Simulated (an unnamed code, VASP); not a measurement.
# AlSi2 in two plane-wave programs, part 2 of 2

One calculation is typed for both programs; each brings its own data sets. How far apart do they land? The cell is generated by rule, not measured, and may not be a known phase. The cell is taken from a series of runs on this material, whose earlier steps may have relaxed, scaled, displaced or heated it; both programs get it as it stands.

VASP 6.6.1 and the unnamed code.

So far: Set-up; the unnamed code: relaxation of cell and atoms, RPBE, pair 1; VASP: relaxation of cell and atoms, RPBE, pair 1; Differences.

### 5. The unnamed code: relaxation of cell and atoms, RPBE, pair 2

Level of this step: the unnamed code beside VASP: Kohn-Sham DFT, plane waves, RPBE (unnamed code).

The relaxed volume is the usual yardstick between codes: in a stiff, nearly cubic crystal its relative difference is about their pressure difference at one cell divided by the bulk modulus. This pair takes another cell of the material, with 6 atoms against 3 for the pair before.

The cell is taken from a series of runs on this material, whose earlier steps may have relaxed, scaled, displaced or heated it; both programs get it as it stands.

input.yaml reads:

```yaml
crystal:
  lattice:
    - [4.4112742483, 0.0, 0.0]
    - [-2.2056371241, 3.8202755621, 0.0]
    - [0.0, 0.0, 5.6404970382]
  atoms:
    - { symbol: Al, position: [0.0, 0.0, 0.75] }
    - { symbol: Al, position: [0.0, 0.0, 0.25] }
    - { symbol: Si, position: [0.3333333333, 0.6666666667, 0.0319306663] }
    - { symbol: Si, position: [0.3333333333, 0.6666666667, 0.4680693337] }
    - { symbol: Si, position: [0.6666666667, 0.3333333333, 0.9680693337] }
    - { symbol: Si, position: [0.6666666667, 0.3333333333, 0.5319306663] }
kpoints:
  mp_grid: { grid: [9, 9, 6] }
hamiltonian:
  xc: rpbe
scf:
  occupations: { method: methfessel_paxton, width: 0.15 }
output:
  forces: true
  stress: true
  eigenvalues: true
relax:
  adjacent_minimum: "off"
  f_tol: 0.001
  max_steps: 60
  cell: { stress_tol: 0.01 }
```

The run is started by

```console
dft run input.yaml --threads 4 --pin off --max-ram 7168MiB --backend cpu --events-out ev --progress --plain --runs-dir out
```

Numbers of over 12 decimals in the logs are rounded to 6 here.

Log:

```text
[...]
Crystal: 6 atoms, lattice volume = 95.055 Å³
Basis set: ecut = 420 eV, 1837 PW (Γ), exchange–correlation on 60×60×80 points (8 copies of the dense FFT grid, shifted against one another)
Bands: 17, of which v1, the nominal top of the filled ones, is band 11 counted from 1 (10 counted from 0)
Symmetry: 24 space group operations
[...]
k-points: 48 of 486
[...]
- [4.411274, -2.886743635849487e-11, 0.0]
    - [-2.205637, 3.820276, 0.0]
    - [0.0, 0.0, 5.6404970382]
  atoms:
    - { symbol: Al, position: [0.0, 0.0, 0.750000] }
    - { symbol: Al, position: [0.0, 0.0, 0.25] }
    - { symbol: Si, position: [0.333333, 0.666667, 0.0319306663] }
    - { symbol: Si, position: [0.333333, 0.666667, 0.4680693337] }
    - { symbol: Si, position: [0.666667, 0.333333, 0.9680693337] }
    - { symbol: Si, position: [0.666667, 0.333333, 0.5319306663] }
[key lines of the parts left out:]
SCF converged after 6 iterations
Free energy (F): -3634.762452 eV
Fermi energy:    9.291672 eV
P = ⅓ Tr σ = 0.0055 GPa (0.055 kbar)
```

Elapsed: 3.5 s, on 4 threads of Arm Neoverse V1, shared host.

### 6. VASP: relaxation of cell and atoms, RPBE, pair 2

The same cell, functional, mesh and smearing now go to VASP, with its own data sets.

INCAR reads:

```
SYSTEM = AlSi2
PREC = Accurate
ENCUT = 500
EDIFF = 1E-07
NELM = 120
ISMEAR = 1
SIGMA = 0.15
LREAL = .FALSE.
ALGO = Normal
GGA = RP
NBANDS = 17
LORBIT = 11
LWAVE = .FALSE.
LCHARG = .FALSE.
ISIF = 3
IBRION = 2
NSW = 80
EDIFFG = -0.005
LASPH = .TRUE.
GGA_COMPAT = .FALSE.
NELMIN = 4
KPAR = 2
```

POSCAR reads:

```
AlSi2
1.0
    4.4112740000      0.0000000000      0.0000000000
   -2.2056370000      3.8202760000      0.0000000000
    0.0000000000      0.0000000000      5.6404970000
Al Si
2 4
Direct
    0.0000000000      0.0000000000      0.7500000443
    0.0000000000      0.0000000000      0.2499999557
    0.3333332461      0.6666664922      0.0319306969
    0.3333332461      0.6666664922      0.4680693918
    0.6666666230      0.3333332461      0.9680693031
    0.6666666230      0.3333332461      0.5319306082
```

KPOINTS reads:

```
Automatic mesh
0
Gamma
9 9 6
0 0 0
```

The projector-augmented-wave data sets are Al and Si (PBE family, release 64).

The run is started by

```console
mpirun -np 2 vasp_std
```

Log:

```text
[banner, memory and clock lines left out]
running    2 mpi-ranks, on    1 nodes
[...]
[... a notice as in an earlier step ...]

 LDA part: xc-table for (Slater+PW92), standard interpolation
 POSCAR, INCAR and KPOINTS ok, starting setup
[...]
entering main loop
       N       E                     dE             d eps       ncg     rms          rms(c)
DAV:   1     0.357914432134E+02    0.35791E+02   -0.83946E+03  1632   0.104E+03
DAV:   2    -0.239829883560E+02   -0.59774E+02   -0.58182E+02  2178   0.141E+02
DAV:   3    -0.261592160752E+02   -0.21762E+01   -0.21374E+01  2155   0.246E+01
DAV:   4    -0.261774076372E+02   -0.18192E-01   -0.18178E-01  2056   0.268E+00
[...]
DAV:  13    -0.259330530061E+02   -0.26498E-07   -0.15201E-06  2038   0.566E-03    0.375E-03
DAV:  14    -0.259330528985E+02    0.10766E-06   -0.10997E-07  1047   0.190E-03    0.645E-04
DAV:  15    -0.259330528959E+02    0.25666E-08   -0.16159E-08   959   0.794E-04
   1 F= -.25933053E+02 E0= -.25933400E+02  d E =-.259331E+02
[...]
DAV:   6    -0.259334258071E+02   -0.55499E-06   -0.11880E-07   952   0.193E-03    0.745E-04
DAV:   7    -0.259334258411E+02   -0.33929E-07   -0.16685E-08   877   0.806E-04
   2 F= -.25933426E+02 E0= -.25933804E+02  d E =-.372945E-03
 trial-energy change:   -0.000373  1 .order   -0.000361   -0.000921    0.000199
 step:   0.8312(harm=  0.8222)  dis= 0.00050  next Energy=   -25.933443 (dE=-0.390E-03)
[...]
N       E                     dE             d eps       ncg     rms          rms(c)
DAV:   1    -0.259334493113E+02   -0.23504E-04   -0.29036E-04  1872   0.836E-02    0.172E-02
DAV:   2    -0.259334449152E+02    0.43961E-05   -0.78243E-06  2051   0.148E-02    0.105E-02
DAV:   3    -0.259334422489E+02    0.26663E-05   -0.27312E-06  1884   0.778E-03    0.192E-03
DAV:   4    -0.259334419560E+02    0.29299E-06   -0.14453E-07   997   0.216E-03    0.173E-03
DAV:   5    -0.259334417315E+02    0.22449E-06   -0.24576E-08   870   0.972E-04    0.109E-03
DAV:   6    -0.259334416294E+02    0.10211E-06   -0.35086E-09   854   0.393E-04    0.164E-04
DAV:   7    -0.259334416337E+02   -0.43005E-08   -0.66378E-10   852   0.163E-04
   3 F= -.25933442E+02 E0= -.25933815E+02  d E =-.388738E-03
[...]
reached required accuracy - stopping structural energy minimisation
```

OUTCAR, selected parts (step 6):

```text
  Total       -0.0043203     -0.0043203      0.0171199      0.0000000      0.0000000      0.0000000
  in kB       -0.0730994     -0.0730994      0.2896695      0.0000000      0.0000000      0.0000000
  external PRESSURE =       0.0478235 kB  Pullay stress =       0.0000000 kB

 POSITION                                       TOTAL-FORCE (eV/Angst)
 -----------------------------------------------------------------------------------
      0.00000      0.00000      4.22566         0.000000      0.000000     -0.000000
      0.00000      0.00000      1.40855        -0.000000     -0.000000     -0.000000
     -0.00000      2.54338      0.18040        -0.000000      0.000000     -0.000257
     -0.00000      2.54338      2.63670        -0.000000     -0.000000      0.000257
      2.20263      1.27169      5.45380         0.000000      0.000000      0.000257
      2.20263      1.27169      2.99751         0.000000      0.000000     -0.000257
 -----------------------------------------------------------------------------------
    total drift:                                0.000000      0.000084      0.000027

  FREE ENERGIE OF THE ION-ELECTRON SYSTEM (eV)
  ---------------------------------------------------
  free  energy   TOTEN  =       -25.9334416337 eV

  energy  without entropy=      -25.9345614681  energy(sigma->0) =      -25.93381491

[... 1 part as in an earlier step ...]

[... 3 further parts left out ...]
[key lines of the parts left out:]
E-fermi :   9.0072
```

### 7. Side by side

Both answers:

```
                                         quantity  unnamed  VASP  difference
                                      volume (Å³)   95.06  94.69     +0.38 %
edge a after relaxation, in the typed setting (Å)   4.411  4.405     +0.14 %
edge c after relaxation, in the typed setting (Å)   5.641  5.634     +0.11 %
```

### 8. The unnamed code: zone-centre phonons, RPBE

Second derivatives magnify differences that forces hide, and they need a tight electronic threshold. This pair takes another cell of the material, with 3 atoms against 6 for the pair before.

The cell is taken from a series of runs on this material, whose earlier steps may have relaxed, scaled, displaced or heated it; both programs get it as it stands.

input.yaml reads:

```yaml
crystal:
  lattice:
    - [4.4636803247, 0.0, 0.0]
    - [-2.2318401624, 3.8656605556, 0.0]
    - [0.0, 0.0, 2.6789809024]
  atoms:
    - { symbol: Al, position: [0.0, 0.0, 0.0] }
    - { symbol: Si, position: [0.3333333333, 0.6666666667, 0.5] }
    - { symbol: Si, position: [0.6666666667, 0.3333333333, 0.5] }
kpoints:
  mp_grid: { grid: [12, 12, 12] }
hamiltonian:
  xc: rpbe
scf:
  occupations: { method: methfessel_paxton, width: 0.15 }
output:
  eigenvalues: true
phonons:
  method: dfpt
```

The run is started by

```console
dft run input.yaml --threads 4 --pin off --max-ram 7168MiB --backend cpu --events-out ev --progress --plain --runs-dir out
```

Log:

```text
zone centre: on kpoints.mp_grid the ground state, and the responses unless they are solved on pairs of k-points, stand on 301 of the mesh's 1728 k-points, reduced under 4 symmetry operations, with k and −k counted as one. Each operation leaves every solved displacement unchanged or reverses it
[...]
Crystal: 3 atoms, lattice volume = 46.226 Å³
[...]
k mesh reduced under 4 symmetry operations, with k and −k counted as one. Each operation leaves every solved displacement unchanged or reverses it
  ASR residual: 1.986e-4 → 0.000e0 eV/Å²; symmetrization residual: 1.592e-7 eV/Å²
  ASR residual per site (eV/Å²): 1.99e-4 4.97e-6 4.97e-6
  Γ frequencies (cm⁻¹): 0.00 0.00 0.00 46.76 142.27 187.93 187.93 279.87 279.87
  non-analytic LO–TO correction: not included (Born effective charges unavailable; polar crystals: no LO–TO splitting at Γ)
[key lines of the parts left out:]
SCF converged after 8 iterations
Free energy (F): -1817.362952 eV
Fermi energy:    9.525902 eV
```

Wall time 14 s (4 threads of Arm Neoverse V1, shared host).

### 9. VASP: zone-centre phonons, RPBE

The same cell, functional, mesh and smearing now go to VASP, with its own data sets.

INCAR reads:

```
SYSTEM = AlSi2
PREC = Accurate
ENCUT = 500
EDIFF = 1E-08
NELM = 120
ISMEAR = 1
SIGMA = 0.15
LREAL = .FALSE.
ALGO = Normal
GGA = RP
NBANDS = 11
LORBIT = 11
LWAVE = .FALSE.
LCHARG = .FALSE.
ISIF = 2
IBRION = 8
LASPH = .TRUE.
GGA_COMPAT = .FALSE.
KPAR = 2
```

POSCAR reads:

```
AlSi2
1.0
    4.4636803247      0.0000000000      0.0000000000
   -2.2318401624      3.8656605556      0.0000000000
    0.0000000000      0.0000000000      2.6789809024
Al Si
1 2
Direct
    0.0000000000      0.0000000000      0.0000000000
    0.3333333333      0.6666666667      0.5000000000
    0.6666666667      0.3333333333      0.5000000000
```

KPOINTS reads:

```
Automatic mesh
0
Gamma
12 12 12
0 0 0
```

The run is started by

```console
mpirun -np 2 vasp_std
```

Log:

```text
[banner, memory and clock lines left out]
running    2 mpi-ranks, on    1 nodes
[...]
[... a notice as in an earlier step ...]

 LDA part: xc-table for (Slater+PW92), standard interpolation
 POSCAR, INCAR and KPOINTS ok, starting setup
[...]
entering main loop
       N       E                     dE             d eps       ncg     rms          rms(c)
DAV:   1     0.105916259942E+02    0.10592E+02   -0.39197E+03  2958   0.722E+02
DAV:   2    -0.122270433066E+02   -0.22819E+02   -0.21655E+02  3695   0.101E+02
DAV:   3    -0.130394354359E+02   -0.81239E+00   -0.79578E+00  3825   0.169E+01
DAV:   4    -0.130453973866E+02   -0.59620E-02   -0.59549E-02  3516   0.166E+00
[...]
DAV:  13    -0.129478412151E+02   -0.24207E-07   -0.80749E-09  2148   0.590E-04    0.650E-04
DAV:  14    -0.129478411924E+02    0.22746E-07   -0.12635E-09  1931   0.247E-04    0.134E-04
DAV:  15    -0.129478411930E+02   -0.59219E-09   -0.13804E-10  1817   0.920E-05
   1 F= -.12947841E+02 E0= -.12947986E+02  d E =0.433322E-03
[...]
RMM:   9    -0.224424561628E-01   -0.31377E-06    0.27514E-08 20217   0.788E-05    0.106E-05
RMM:  10    -0.224424000029E-01    0.56160E-07    0.42276E-08 20518   0.214E-05    0.142E-06
RMM:  11    -0.224423953418E-01    0.46611E-08    0.17356E-10 20628   0.972E-06    0.978E-07
 first order change of Fermi-energy  -0.11794E-04
 force on displaced ion       2 direction 1 :  -4.569  -0.001   0.000
 Linear response progress:
  Degree of freedom:   4/  4
       N       E                     dE             d eps       ncg     rms          rms(c)
RMM:   1    -0.926658587106E-02   -0.92666E-02   -0.14338E-03  7965   0.510E-01
RMM:   2    -0.914837601507E-02    0.11821E-03   -0.97172E-05  6658   0.642E-02    0.395E-02
RMM:   3    -0.906128186179E-02    0.87094E-04   -0.57475E-06  7014   0.158E-02    0.238E-02
RMM:   4    -0.899374552282E-02    0.67536E-04   -0.88424E-06  6910   0.195E-02    0.355E-03
[...]
RMM:   8    -0.900170036241E-02    0.36076E-07   -0.14302E-09  7414   0.210E-05    0.492E-06
RMM:   9    -0.900168539966E-02    0.14963E-07    0.28409E-10  7573   0.114E-05    0.904E-07
RMM:  10    -0.900168753617E-02   -0.21365E-08   -0.18223E-09  6132   0.712E-06    0.321E-07
 first order change of Fermi-energy  -0.21637E-06
 force on displaced ion       2 direction 3 :   0.000   0.000  -1.086
 Linear response finished
```

From OUTCAR (step 9):

```text
  Total       -0.1005740     -0.1005740     -0.0910082      0.0000000      0.0000000      0.0000000
  in kB       -3.4858582     -3.4858582     -3.1543134      0.0000000      0.0000000      0.0000000
  external PRESSURE =      -3.3753433 kB  Pullay stress =       0.0000000 kB

 POSITION                                       TOTAL-FORCE (eV/Angst)
 -----------------------------------------------------------------------------------
      0.00000      0.00000      0.00000        -0.000000      0.000000      0.000000
     -0.00000      2.57711      1.33949         0.000000      0.000000      0.000000
      2.23184      1.28855      1.33949        -0.000000     -0.000000      0.000000
 -----------------------------------------------------------------------------------
    total drift:                               -0.000000     -0.000000     -0.000000

[... 1 part as in an earlier step ...]

[... 1 further part left out ...]
```

### 10. Side by side

The two programs side by side:

```
                  quantity  unnamed  VASP  difference
     optical mode 1 (cm⁻¹)    46.8   44.9        +1.9
     optical mode 2 (cm⁻¹)   142.3  142.7     -0.32 %
optical mode 3 to 4 (cm⁻¹)   187.9  186.3     +0.90 %
optical mode 5 to 6 (cm⁻¹)   279.9  277.9     +0.72 %
```

Modes are paired by rising frequency, not by their patterns, so a pair may set unlike modes beside each other; they are those without the splitting of longitudinal modes.

### 11. Results

```yaml
difference_in_volume_relaxation_of_cell_and_atoms_rpbe_pair_1: 0.39 %
difference_in_volume_relaxation_of_cell_and_atoms_rpbe_pair_2: 0.38 %
r_m_s_difference_of_the_optical_zone_centre_modes_each_program_s_sorted_by_frequency_zone_centre_phonons_rpbe: 1.7 cm⁻¹
difference_in_optical_mode_3_to_4_zone_centre_phonons_rpbe: +0.9 %
```

The difference in volume is 0.39 % (relaxation of cell and atoms, RPBE, pair 1), within the 1.2 % picked in this series as the mark of a large difference, as far as the stopping tolerances let one tell. Among the rows given in per cent, the largest difference of the zone-centre phonons, RPBE pair is in optical mode 3 to 4, +0.9 %. 5 further pairs of this series are not shown here. Such differences can come from data sets, numerical settings and the points named under the comparisons, not from the functional's error against experiment.

[Lines on the potential files, build, host, timing and source positions are cut from VASP's logs without a mark.]

[Logs are printed without paths, hosts, clocks, repeated set-up lines and the standing remarks that a program may print on its own settings, such as how far it seeks lower states.]

[Hosts, paths, dates, database ids (printed as entryN), source tags and the programs' standing remarks are cut or masked in the printed files.]

[VASP runs that did not converge can be left out without a line of their own.]
